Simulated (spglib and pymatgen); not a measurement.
**Cs2TcF6 in P-3m1**

Space group P-3m1 (No. 164); a = 6.248 Å, b = 6.248 Å, c = 4.965 Å, α = 90.00°, β = 90.00°, γ = 120.00°

| atom | site | symmetry | x | y | z |
|---|---|---|---|---|---|
| Cs | 2d | 3m. | 0.3333 | 0.6667 | 0.2989 |
| Tc | 1a | -3m. | 0.0000 | 0.0000 | 0.0000 |
| F | 6i | .m. | 0.3002 | 0.1501 | 0.2170 |

Task: What layers does a cut along (012) meet, and what is the surface unit cell?

Result: Surface mesh 6.248 Å × 11.907 Å, angle 90.0°, area 74.39 Å². The stacking repeats (up to a lateral shift) every 2.256 Å. Layers (atoms within 0.1 Å grouped), per mesh:

| layer | height (Å) | atoms | formal charge | gap to next (Å) |
|---|---|---|---|---|
| 1 | 0.00 | F2 | -2 | 0.34 |
| 2 | 0.34 | Cs | +1 | 0.29 |
| 3 | 0.64 | F | -1 | 0.30 |
| 4 | 0.94 | Tc | +4 | 0.30 |
| 5 | 1.24 | F | -1 | 0.29 |
| 6 | 1.54 | Cs | +1 | 0.34 |
| 7 | 1.88 | F2 | -2 | 0.38 |

With formal charges Cs +1, Tc +4, F -1: the layers are charged, but a repeat unit that starts at layer 1 has no dipole, Tasker type II (non-polar for that cut).

Coordinates from mp-1079364 of the Materials Project (computed, not measured). Analysis: spglib and pymatgen, 0.01 Å.
